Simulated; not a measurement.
# Mo(110) / 1 layer V(110) / Mo(110): resistance against film thickness, part 2 of 3

Aim: what a thin film of another metal adds to the resistance, first Mo(110) / 1 layer V(110) / Mo(110).

unnamed code; plane-wave DFT, LDA, PAW files; ballistic transport by layer matching (Landauer), zero bias; PAW set soft_1.

So far. Step 2 (With 1 layer): The lead's potential steps by 3 meV from period to period, small in itself. The program estimates the junction's conductance to 6.7 % from the k-mesh, 0.8 % from the leads' distance from neutral and 0.8 % from their steps.

### Step 3. With 3 layers, k-mesh 15×15×1, film layers 3

The stack now holds 3 film layers; the k-mesh follows the cell, and the energies span -0.27 to 0.27 eV.

System of this step: Mo(110) / 3 layers V(110) / Mo(110). The cell holds 12 atoms: 9 Mo and 3 V. Its edges and angles: a = 2.725 Å, b = 2.725 Å, c = 25.962 Å, α = 90.0°, β = 90.0°, γ = 109.5°. It derives from Mo and V. Regions: lead, 9 atoms (9 Mo); films, 3 atoms (3 V). The structure is stacked along c, and the current runs across the ab planes.

The input, input.yaml:

```yaml
crystal:
  lattice:
    - [1.5735, -2.2252650404, 0.0]
    - [1.5735, 2.2252650404, 0.0]
    - [0.0, 0.0, 25.9623692219]
  atoms:
    - { symbol: Mo, position: [0.0, 0.0, 0.042855585] }
    - { symbol: Mo, position: [0.5, 0.5, 0.1285667549] }
    - { symbol: Mo, position: [0.0, 0.0, 0.2142779248] }
    - { symbol: Mo, position: [0.5, 0.5, 0.2999890948] }
    - { symbol: V, position: [0.0, 0.0, 0.3809445915] }
    - { symbol: V, position: [0.5, 0.5, 0.457144415] }
    - { symbol: V, position: [0.0, 0.0, 0.5333442385] }
    - { symbol: Mo, position: [0.5, 0.5, 0.6142997353] }
    - { symbol: Mo, position: [0.0, 0.0, 0.7000109052] }
    - { symbol: Mo, position: [0.5, 0.5, 0.7857220752] }
    - { symbol: Mo, position: [0.0, 0.0, 0.8714332451] }
    - { symbol: Mo, position: [0.5, 0.5, 0.957144415] }
kpoints:
  mp_grid: { grid: [15, 15, 1] }
hamiltonian:
  xc: lda
  pseudopotentials: { kind: paw, paw: { folder: soft_1 }, xc_functional: pbe }
scf:
  occupations: { method: fermi_dirac, width: 0.1 }
output:
  transmission:
    leads: [[0, 1]]
    kmesh: [28, 28]
    e_range: [-0.27, 0.27]
    de: 0.036
  write_potential: true
  write_density: true
  volumetric_format: npy
```

Launch:

```console
$ dft run input.yaml --threads 4 --pin off --max-ram 8192MiB --backend cpu --events-out ev --progress --plain --runs-dir out
```

Numbers of over 12 decimals in the logs are rounded to 6 here.

The program printed:

```text
[...]
Crystal: 12 atoms, lattice volume = 181.812 Å³
Basis set: ecut = 420 eV, 3629 PW (Γ)
Bands: 99, of which v1, the nominal top of the filled ones, is band 83 counted from 1 (82 counted from 0)
Symmetry: 8 space group operations
[...]
k-points: 64 of 225
[...]
--- Transmission ---
  basis      : 63 plane waves across, 43 finite elements along
  points     : 211, standing for a mesh of 28 x 28
[...]
filled         : 54.0 meV under the level at which it is neutral
    channels       : 1.076531e0 a spin
[...]
slowest decay  : 0.0262 /Å at (0.2500, 0.0714)
  junction   : crystal 0 to crystal 0, -0.70 to 23.04 Å
    transmission   : 6.503835e-1 a spin
[...]
resistance     : 5.4617e-4 Ω µm² beyond half of each lead's own
[key lines of the parts left out:]
SCF converged after 13 iterations
Free energy (F): -52167.437236 eV
Fermi energy:    19.615709 eV
```

Run time: 2.2 min. Hardware: 4 threads of Intel Xeon Platinum 8488C (Sapphire Rapids), shared host; peak memory 1.2 GiB; 7.3 min of CPU time.

This step gave:

```
free energy                                                                : -52167.4372 eV
energy at zero smearing                                                    : -52167.2824 eV
Fermi energy                                                               : 19.62 eV
step of the lead's potential                                               : 5.7 meV
ballistic conductance of the lead                                          : 1.20e15 S/m²
estimated errors of the lead's conductance                                 : 0, 6.5, 3.9 % (band edges, k-mesh, distance from neutral)
lead conductance per cell                                                  : 1.084 G₀
conductance of the junction                                                : 7.25e14 S/m²
junction conductance per cell                                              : 0.6551 G₀
estimated errors of the junction's conductance                             : 0.2, 0, 7.6, 2.1, 0.6 % (energy step, band edges, k-mesh, leads' steps, distance from neutral)
area resistance that the stack adds (contact term taken off, spin by spin) : 0.5462 fΩ m²
```

Per spin. The transmission, zone mean by energy, zero at the Fermi level:

```tsv
energy (eV)	transmission, zone mean
-0.270	0.662
-0.234	0.674
-0.198	0.667
-0.162	0.662
-0.126	0.664
-0.090	0.669
-0.054	0.655
-0.018	0.656
0.018	0.650
0.054	0.658
0.090	0.649
0.126	0.627
0.162	0.622
0.198	0.617
0.234	0.608
0.270	0.608
```

The conductance of the junction is 7.2e14 S/m², 18 % under the 8.9e14 S/m² of the last finished run.

### Step 4. With 5 layers, k-mesh 15×15×1, film layers 5

The stack now holds 5 film layers; the k-mesh follows the cell, and the energies span -0.27 to 0.27 eV.

System of this step: Mo(110) / 5 layers V(110) / Mo(110). The cell holds 14 atoms: 9 Mo and 5 V. Its edges and angles: a = 2.725 Å, b = 2.725 Å, c = 29.919 Å, α = 90.0°, β = 90.0°, γ = 109.5°. It derives from Mo and V. Regions: lead, 9 atoms (9 Mo); films, 5 atoms (5 V). The structure is stacked along c, and the current runs across the ab planes.

input.yaml, the sections that differ from step 3:

```yaml
crystal:
  lattice:
    - [1.5735, -2.2252650404, 0.0]
    - [1.5735, 2.2252650404, 0.0]
    - [0.0, 0.0, 29.9190251275]
  atoms:
    - { symbol: Mo, position: [0.0, 0.0, 0.0371881275] }
    - { symbol: Mo, position: [0.5, 0.5, 0.1115643824] }
    - { symbol: Mo, position: [0.0, 0.0, 0.1859406373] }
    - { symbol: Mo, position: [0.5, 0.5, 0.2603168923] }
    - { symbol: V, position: [0.0, 0.0, 0.3305663903] }
    - { symbol: V, position: [0.5, 0.5, 0.3966891314] }
    - { symbol: V, position: [0.0, 0.0, 0.4628118725] }
    - { symbol: V, position: [0.5, 0.5, 0.5289346136] }
    - { symbol: V, position: [0.0, 0.0, 0.5950573548] }
    - { symbol: Mo, position: [0.5, 0.5, 0.6653068528] }
    - { symbol: Mo, position: [0.0, 0.0, 0.7396831077] }
    - { symbol: Mo, position: [0.5, 0.5, 0.8140593627] }
    - { symbol: Mo, position: [0.0, 0.0, 0.8884356176] }
    - { symbol: Mo, position: [0.5, 0.5, 0.9628118725] }
# kpoints, hamiltonian, scf, output: as in step 3
```

The program printed:

```text
[...]
Crystal: 14 atoms, lattice volume = 209.520 Å³
Basis set: ecut = 420 eV, 4157 PW (Γ)
Bands: 115, of which v1, the nominal top of the filled ones, is band 96 counted from 1 (95 counted from 0)
Symmetry: 8 space group operations
[...]
k-points: 64 of 225
[...]
--- Transmission ---
  basis      : 63 plane waves across, 48 finite elements along
  points     : 211, standing for a mesh of 28 x 28
[...]
filled         : 44.3 meV under the level at which it is neutral
    channels       : 1.086735e0 a spin
[...]
slowest decay  : 0.0289 /Å at (0.2857, 0.0714)
  junction   : crystal 0 to crystal 0, -0.70 to 27.00 Å
    transmission   : 6.776047e-1 a spin
[...]
resistance     : 5.1303e-4 Ω µm² beyond half of each lead's own
[key lines of the parts left out:]
SCF converged after 13 iterations
Free energy (F): -57888.226533 eV
Fermi energy:    19.110582 eV
```

Run time: 2.5 min. Hardware: 4 threads; peak memory 1.5 GiB.

This step gave:

```yaml
free_energy: -57888.2265 eV
energy_at_zero_smearing: -57888.0168 eV
fermi_energy: 19.11 eV
step_of_the_lead_s_potential: 5.4 meV
ballistic_conductance_of_the_lead: 1.21e15 S/m²
estimated_errors_of_the_lead_s_conductance: 0, 6.5, 3.3 % (band edges, k-mesh, distance from neutral)
lead_conductance_per_cell: 1.091 G₀
conductance_of_the_junction: 7.45e14 S/m²
junction_conductance_per_cell: 0.6737 G₀
estimated_errors_of_the_junction_s_conductance: 0.2, 0, 7.6, 2.7, 0.6 % (energy step, band edges, k-mesh, leads' steps, distance from neutral)
area_resistance_that_the_stack_adds_contact_term_taken_off_spin_by_spin: 0.5130 fΩ m²
```

Per spin. Table of transmission, zone mean by energy, zero at the Fermi level:

```tsv
energy (eV)	transmission, zone mean
-0.270	0.682
-0.234	0.689
-0.198	0.696
-0.162	0.681
-0.126	0.687
-0.090	0.693
-0.054	0.673
-0.018	0.671
0.018	0.678
0.054	0.674
0.090	0.661
0.126	0.645
0.162	0.613
0.198	0.596
0.234	0.589
0.270	0.597
```

The conductance of the junction is 7.5e14 S/m², 2.8 % over the 7.2e14 S/m² of the last finished run, within the error estimates, leads' steps apart, of 7.6 and 7.6 %.

### Step 5. With 7 layers, k-mesh 15×15×1, film layers 7

The stack now holds 7 film layers; the k-mesh follows the cell, and the energies span -0.27 to 0.27 eV.

System of this step: Mo(110) / 7 layers V(110) / Mo(110). The cell holds 16 atoms: 9 Mo and 7 V. Cell: a = 2.725 Å, b = 2.725 Å, c = 33.876 Å, α = 90.0°, β = 90.0°, γ = 109.5°. It derives from Mo and V. Regions: lead, 9 atoms (9 Mo); films, 7 atoms (7 V). The structure is stacked along c, and the current runs across the ab planes.

input.yaml, the sections that differ from step 4:

```yaml
crystal:
  lattice:
    - [1.5735, -2.2252650404, 0.0]
    - [1.5735, 2.2252650404, 0.0]
    - [0.0, 0.0, 33.8756810331]
  atoms:
    - { symbol: Mo, position: [0.0, 0.0, 0.0328445801] }
    - { symbol: Mo, position: [0.5, 0.5, 0.0985337404] }
    - { symbol: Mo, position: [0.0, 0.0, 0.1642229007] }
    - { symbol: Mo, position: [0.5, 0.5, 0.2299120609] }
    - { symbol: V, position: [0.0, 0.0, 0.2919564666] }
    - { symbol: V, position: [0.5, 0.5, 0.3503561177] }
    - { symbol: V, position: [0.0, 0.0, 0.4087557688] }
    - { symbol: V, position: [0.5, 0.5, 0.4671554199] }
    - { symbol: V, position: [0.0, 0.0, 0.525555071] }
    - { symbol: V, position: [0.5, 0.5, 0.583954722] }
    - { symbol: V, position: [0.0, 0.0, 0.6423543731] }
    - { symbol: Mo, position: [0.5, 0.5, 0.7043987788] }
    - { symbol: Mo, position: [0.0, 0.0, 0.7700879391] }
    - { symbol: Mo, position: [0.5, 0.5, 0.8357770993] }
    - { symbol: Mo, position: [0.0, 0.0, 0.9014662596] }
    - { symbol: Mo, position: [0.5, 0.5, 0.9671554199] }
# kpoints, hamiltonian, scf, output: as in step 4
```

The program printed:

```text
[...]
Crystal: 16 atoms, lattice volume = 237.228 Å³
Basis set: ecut = 420 eV, 4711 PW (Γ)
Bands: 131, of which v1, the nominal top of the filled ones, is band 109 counted from 1 (108 counted from 0)
Symmetry: 8 space group operations
[...]
k-points: 64 of 225
[...]
--- Transmission ---
  basis      : 63 plane waves across, 53 finite elements along
  points     : 211, standing for a mesh of 28 x 28
[...]
filled         : 47.5 meV under the level at which it is neutral
    channels       : 1.076531e0 a spin
[...]
slowest decay  : 0.0088 /Å at (0.2500, 0.0714)
  junction   : crystal 0 to crystal 0, -0.70 to 30.95 Å
    transmission   : 6.555452e-1 a spin
[...]
resistance     : 5.3630e-4 Ω µm² beyond half of each lead's own
[key lines of the parts left out:]
SCF converged after 12 iterations
Free energy (F): -63609.022590 eV
Fermi energy:    18.714263 eV
```

Wall time 2.7 min (4 threads); peak memory 1.9 GiB; 9.5 min of CPU time.

This step gave:

| Property | Result |
| --- | --- |
| free energy | -63609.0226 eV |
| energy at zero smearing | -63608.7562 eV |
| Fermi energy | 18.71 eV |
| step of the lead's potential | 5.8 meV |
| ballistic conductance of the lead | 1.20e15 S/m² |
| estimated errors of the lead's conductance | 0, 6.5, 3.5 % (band edges, k-mesh, distance from neutral) |
| lead conductance per cell | 1.089 G₀ |
| conductance of the junction | 7.32e14 S/m² |
| junction conductance per cell | 0.6613 G₀ |
| estimated errors of the junction's conductance | 0, 0, 7.4, 3.4, 0.5 % (energy step, band edges, k-mesh, leads' steps, distance from neutral) |
| area resistance that the stack adds (contact term taken off, spin by spin) | 0.5363 fΩ m² |

Per spin. The transmission, zone mean by energy, zero at the Fermi level:

```tsv
energy (eV)	transmission, zone mean
-0.270	0.656
-0.234	0.671
-0.198	0.685
-0.162	0.670
-0.126	0.679
-0.090	0.686
-0.054	0.670
-0.018	0.659
0.018	0.656
0.054	0.666
0.090	0.652
0.126	0.644
0.162	0.618
0.198	0.602
0.234	0.579
0.270	0.579
```

The conductance of the junction is 7.3e14 S/m², 1.8 % under the 7.5e14 S/m² of the last finished run, within the error estimates, leads' steps apart, of 7.6 and 7.4 %.

(Part 2 of 3 ends here.)

[Logs are printed without paths, hosts, clocks, repeated set-up lines and the standing remarks that a program may print on its own settings, such as how far it seeks lower states.]

[Hosts, paths, dates, database ids (printed as entryN), source tags and the programs' standing remarks are cut or masked in the printed files.]
